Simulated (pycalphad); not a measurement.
An equivalent pycalphad script:

```python
from pycalphad import Database, equilibrium, calculate, variables as v
import numpy as np
db = Database('COST507.tdb')
comps = ['MG', 'AL', 'CU', 'VA']
phases = ['ALCU_DELTA', 'ALCU_EPSILON', 'ALCU_ETA', 'ALCU_PRIME', 'ALCU_THETA', 'ALCU_ZETA', 'ALMG_BETA', 'ALMG_EPS', 'ALMG_GAMMA', 'BCC_A2', 'CUMG2', 'FCC_A1', 'GAMMA_D83', 'GAMMA_H', 'HCP_A3', 'LAVES_C15', 'LAVES_C36', 'LIQUID', 'QPHASE', 'SPHASE', 'TAU', 'VPHASE']
eq = equilibrium(db, comps, phases, {v.X('AL'): 0.0063, v.X('CU'): 0.004, v.T: np.arange(1050, 349, -20), v.P: 101325, v.N: 1}, output=['HM', 'SM'])
```

CALPHAD calculation (pycalphad, COST 507 light-alloy database (1999)), 1 atm. The data set is of 1999 and partly superseded. Phase fractions are per mole of atoms. Diffusion is slow at the low end, where real alloys seldom reach equilibrium.

Results at three of the temperatures:

```
T = 830.00 K, P = 101325 Pa, N = 1 mol of atoms
G = -35901 J/mol, H = 15104 J/mol, S = 61.45 J/(mol K)  (SER reference)
chemical potentials (J/mol): Mg -35601, Al -60411, Cu -71468
phase             fraction      x(Mg)      x(Al)      x(Cu)
HCP_A3              0.9589     0.9946     0.0051   0.000275
LIQUID              0.0411     0.8750     0.0340     0.0910
```

```
T = 710.00 K, P = 101325 Pa, N = 1 mol of atoms
G = -28848 J/mol, H = 11075 J/mol, S = 56.23 J/(mol K)  (SER reference)
chemical potentials (J/mol): Mg -28581, Al -49913, Cu -61739
phase             fraction      x(Mg)      x(Al)      x(Cu)
HCP_A3              0.9906     0.9959     0.0040   0.000104
LAVES_C15           0.0094     0.3350     0.2504     0.4147
```

```
T = 390.00 K, P = 101325 Pa, N = 1 mol of atoms
G = -13308 J/mol, H = 2126 J/mol, S = 39.57 J/(mol K)  (SER reference)
chemical potentials (J/mol): Mg -13071, Al -24216, Cu -54667
phase             fraction      x(Mg)      x(Al)      x(Cu)
HCP_A3              0.9863     0.9987     0.0013   3.19e-09
LAVES_C36           0.0118     0.3333     0.3574     0.3092
QPHASE              0.0019     0.3750     0.4375     0.1875
```

Changes of the phase set, refined by bisection:

```
T (°C)                 phases above                 phases below
------  ---------------------------  ---------------------------
643.0                        liquid                 hcp + liquid
522.1                  hcp + liquid     hcp + LAVES_C15 + liquid
519.5      hcp + LAVES_C15 + liquid              hcp + LAVES_C15
324.2               hcp + LAVES_C15  hcp + LAVES_C15 + LAVES_C36
308.8   hcp + LAVES_C15 + LAVES_C36              hcp + LAVES_C36
130.7               hcp + LAVES_C36     hcp + LAVES_C36 + QPHASE
```

Database names, with the compositions (at.%) that they take in these runs: LAVES_C15: Cu 39-43 Mg 33 Al 24-27; LAVES_C36: Al 32-36 Cu 31-35 Mg 33; QPHASE: Al 44 Mg 38 Cu 19. HCP_A3 is hcp.
